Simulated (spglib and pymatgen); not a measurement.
```
Cr3(TeSe)2
1.0
    6.88929    -1.94256     0.00000
    6.88929     1.94256     0.00000
   -2.99170     0.00000     5.96389
Cr Te Se
3 2 2
Cartesian
  0.00000   0.00000   0.00000
  7.86050   0.00000   4.60335
  2.92639   0.00000   1.36054
  7.79358   0.00000   1.79608
  2.99330   0.00000   4.16780
 11.43281   0.00000   1.10386
 -0.64592   0.00000   4.86003
```

Q: Compute the reciprocal basis b1, b2, b3 (a_i·b_j = 2π δ_ij).

A: rows in 1/Å:
```
 0.4560  -1.6172   0.2288
 0.4560   1.6172   0.2288
 0.0000   0.0000   1.0535
```

Zone volume 1.554 Å⁻³.

Q: How many irreducible k-points remain of a Γ-centred 12×12×8 mesh, with time reversal?

A: 320 of 1152.

Structure: Materials Project mp-1226346, relaxed with DFT. (spglib and pymatgen; tolerance 0.01 Å.)
